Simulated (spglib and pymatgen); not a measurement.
Simulated powder pattern, Co Kα, λ = 1.79026 Å (kinematic, ideal powder, no thermal factors, no anomalous dispersion; the 14 strongest lines at most, above 1 %, up to 2θ = 90°):

| 2θ (°) | I/Imax (%) |
|---|---|
| 18.03 | 29 |
| 19.81 | 58 |
| 26.91 | 41 |
| 28.16 | 31 |
| 33.63 | 100 |
| 36.52 | 24 |
| 40.24 | 28 |
| 41.88 | 18 |
| 44.42 | 22 |
| 46.74 | 16 |
| 49.07 | 30 |
| 55.46 | 22 |
| 63.90 | 16 |
| 68.94 | 17 |

Problem. Which structure gives this pattern?
A. Ba2H6Pt, Cmce (No. 64), a = 14.5929 Å, b = 6.0235 Å, c = 6.0225 Å, α = β = γ = 90.00°
B. K3MnH5, I4/mcm (No. 140), a = b = 7.6577 Å, c = 11.6229 Å, α = β = γ = 90.00°
C. K2PtI6, P4/mnc (No. 128), a = b = 7.6445 Å, c = 11.9776 Å, α = β = γ = 90.00°
D. K3H5Pt, P4/mbm (No. 127), a = b = 7.3601 Å, c = 5.7141 Å, α = β = γ = 90.00°

Solution. D, K3H5Pt, P4/mbm (No. 127), a = b = 7.3601 Å, c = 5.7141 Å, α = β = γ = 90.00°

Other candidates: Ba2H6Pt, DFT-relaxed, Materials Project mp-643253; K3MnH5, DFT-relaxed, Materials Project mp-643245; K2PtI6, DFT-relaxed, Materials Project mp-28247.

Structure: Materials Project mp-642821, relaxed with DFT. (spglib and pymatgen; tolerance 0.01 Å.)
